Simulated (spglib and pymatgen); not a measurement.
```yaml
crystal:
  lattice:
    - [3.73816, 0.00000, 0.00000]
    - [0.00000, 10.14621, 0.00000]
    - [-0.15236, 0.00000, 6.37683]
  atoms:
    - { symbol: K, position: [0.52052, 0.81798, 0.41554] }
    - { symbol: K, position: [0.47948, 0.18202, 0.58446] }
    - { symbol: K, position: [0.47948, 0.31798, 0.08446] }
    - { symbol: K, position: [0.52052, 0.68202, 0.91554] }
    - { symbol: Ag, position: [0.00000, 0.00000, 0.00000] }
    - { symbol: Ag, position: [0.00000, 0.50000, 0.50000] }
    - { symbol: F, position: [0.40497, 0.05310, 0.22194] }
    - { symbol: F, position: [0.59503, 0.94690, 0.77806] }
    - { symbol: F, position: [0.59503, 0.55310, 0.27806] }
    - { symbol: F, position: [0.40497, 0.44690, 0.72194] }
    - { symbol: F, position: [0.01720, 0.80963, 0.12458] }
    - { symbol: F, position: [0.98280, 0.19037, 0.87542] }
    - { symbol: F, position: [0.98280, 0.30963, 0.37542] }
    - { symbol: F, position: [0.01720, 0.69037, 0.62458] }
```

Q: Compute the reciprocal basis b1, b2, b3 (a_i·b_j = 2π δ_ij).

A: rows in 1/Å:
```
1.6808  0.0000  0.0402
0.0000  0.6193  0.0000
0.0000  0.0000  0.9853
```

Zone volume 1.026 Å⁻³.

Q: Reduce the Γ-centred 6×3×4 Monkhorst–Pack mesh by symmetry and time reversal: how many points are left?

A: 28 of 72.

The structure is the DFT-relaxed one (GGA, GGA+U or r2SCAN) of Materials Project entry mp-1104293. Worked out with spglib and pymatgen to 0.01 Å.
